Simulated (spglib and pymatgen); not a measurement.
```yaml
crystal:
  lattice:
    - [1.57929, -2.23430, 0.00000]
    - [1.57929, 2.23430, 0.00000]
    - [0.00000, 0.00000, 4.48659]
  atoms:
    - { symbol: Mo, position: [0.00000, 0.00000, 0.00000] }
    - { symbol: W, position: [0.50000, 0.50000, 0.50000] }
```

Give the reciprocal lattice vectors (with 2π) and the volume of the Brillouin zone.

rows in 1/Å:
```
 1.9892  -1.4061   0.0000
 1.9892   1.4061   0.0000
 0.0000   0.0000   1.4004
```

Zone volume 7.834 Å⁻³.

How many irreducible k-points remain of a Γ-centred 14×14×8 mesh, with time reversal?

285 of 1568.

Structure: Materials Project mp-1221387, relaxed with DFT. (spglib and pymatgen; tolerance 0.01 Å.)
